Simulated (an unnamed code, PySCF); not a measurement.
Dissociation curve of AsH, triplet.

Levels: UKS-CAM-B3LYP = unrestricted CAM-B3LYP/cc-pVTZ (PySCF 2.14.0); MRCISD+Q = FIC MRCISD+Q on CASSCF(6,5)/cc-pVTZ, cores with 3d frozen (unnamed code).

Energies relative to the lowest point of each curve near equilibrium, in kJ/mol:

```csv
R / Å,UKS-CAM-B3LYP
1.15,226.5
1.23,121.2
1.30,62.5
1.38,22.8
1.45,5.5
1.48,1.9
1.53,0.0
1.61,5.2
1.67,14.2
1.76,33.2
1.91,73.6
2.06,118.3
```

### Question
Predict the corresponding MRCISD+Q column.

### Answer
1.15: 236.4; 1.23: 127.7; 1.30: 66.8; 1.38: 25.3; 1.45: 6.8; 1.48: 2.7; 1.53: 0.0; 1.61: 4.0; 1.67: 12.0; 1.76: 29.2; 1.91: 65.6; 2.06: 104.9 (kJ/mol).

The scan ran from 1.15 to 6.14 Å; beyond the distances shown one of the unrestricted levels run for this scan, shown here or not, changes its spin distribution in one step.
